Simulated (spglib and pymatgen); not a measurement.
A powder of Y$_{2}$(B$_{2}$Rh$_{3}$)$_{3}$ is hexagonal.

Simulated powder pattern, Cu Kα, λ = 1.54184 Å (kinematic, ideal powder, no thermal factors, no anomalous dispersion; the 18 strongest lines at most, above 1 %, up to 2θ = 90°):

```
2θ (°)  I/Imax (%)
------  ----------
18.38           14
27.93          8.9
31.50           26
36.72           31
37.26          100
38.61          3.8
45.61           22
49.57           49
60.29           14
65.76          4.8
66.83          6.6
67.18           19
76.09           11
78.08           15
79.08          6.3
79.41           10
86.94          2.8
87.91          9.3
```

What lattice and cell parameters give these lines?

Centring P, a = 5.574 Å, b = 5.574 Å, c = 8.520 Å, α = 90.00°, β = 90.00°, γ = 120.00°. Lines: 18.38° (1 0 -1 0), 27.93° (1 0 -1 2), 31.50° (0003), 36.72° (1 0 -1 3), 37.26° (2 0 -2 0), 38.61° (1 1 -2 2), 45.61° (1 1 -2 3), 49.57° (2 0 -2 3), 60.29° (2 1 -3 3), 65.76° (0006), 66.83° (3 0 -3 3), 67.18° (2 2 -4 0), 76.09° (2 2 -4 3), 78.08° (2 0 -2 6), 79.08° (3 1 -4 3), 79.41° (4 0 -4 0), 86.94° (2 1 -3 6), 87.91° (4 0 -4 3). The structure behind the pattern has space group P6/mmm (No. 191); the lines alone need not fix it.

Coordinates from mp-1216181 of the Materials Project (computed, not measured). (spglib and pymatgen; tolerance 0.01 Å.)
